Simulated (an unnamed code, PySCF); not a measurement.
This singlet lies 1.79 eV below the relaxed triplet at the level frozen-core CCSD(T)/aug-cc-pVTZ // PBE0-D3(BJ)/def2-TZVPD (unnamed code).

Cartesian coordinates (Å):
SMILES: [C-]#[N+][Al-][F]
```xyz
4

C     -1.9487    -0.2645     0.2828
N     -0.8294    -0.0047     0.0673
Al     0.8997     0.7933    -0.4422
F      1.8785    -0.5241     0.0573
```
Charge -1, spin multiplicity 1.

Question: Give the total energy and HOMO at the level PBE0-D3(BJ)/def2-TZVPD in PySCF.

Answer: 
- total energy: -435.0138 Ha
- HOMO: -0.84 eV
